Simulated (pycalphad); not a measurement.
**Effect of Al content in Ce-Al**

All values are pycalphad results on the COST 507 light-alloy database (1999) (1 atm), not direct measurements. The data set is of 1999 and partly superseded. Phase fractions are per mole of atoms.

```
alloy              liquidus (°C)  first solid  solidus (°C)              phases at 597 °C
-----------------  -------------  -----------  ------------  ----------------------------
Ce-46.1Al (at.%)            1205     AL2_CEND           668  AL_CEND 0.84, AL_CEND3H 0.16
Ce-69.15Al (at.%)           1475     AL2_CEND          1238  AL2_CEND 0.70, AL3_CEND 0.30
Ce-92.2Al (at.%)             969  AL11_CEND3L           624    fcc 0.64, AL11_CEND3L 0.36
```

Database names, with the compositions (at.%) that they take in these runs: AL2_CEND: Al 67 Ce 33; AL_CEND: Ce 50 Al 50; AL_CEND3H: Ce 75 Al 25; AL3_CEND: Al 75 Ce 25; AL11_CEND3L: Al 79 Ce 21.
